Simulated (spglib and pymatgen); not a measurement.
**DySiNi4 structure problem**

Given:

```
DySiNi4
1.0
    2.50500    -4.04650     0.00000
    2.50500     4.04650     0.00000
    0.00000     0.00000     3.91131
Dy Si Ni
1 1 4
Cartesian
  0.00000   0.00000   0.00000
  2.50500   0.00000   1.95565
  2.50500   1.28744   0.00000
  2.50500  -1.28744   0.00000
  1.25250  -2.02325   1.95565
  1.25250   2.02325   1.95565
```

Question: Determine the space group and list the independent atoms.

Answer: Orthorhombic, point group mmm, Pearson symbol oS12; the primitive cell holds 6 atoms. Sites, in one of the equivalent choices of origin:

Space group Cmmm (No. 65); a = 5.0100 Å, b = 8.0930 Å, c = 3.9113 Å, α = β = γ = 90.00°

```
atom  site  symmetry       x       y       z
----  ----  --------  ------  ------  ------
Dy      2a       mmm  0.0000  0.0000  0.0000
Si      2c       mmm  0.0000  0.5000  0.5000
Ni      4i       m2m  0.0000  0.3409  0.0000
Ni      4f     ..2/m  0.2500  0.2500  0.5000
```

Structure: Materials Project mp-1077126, relaxed with DFT. (spglib and pymatgen; tolerance 0.01 Å.)
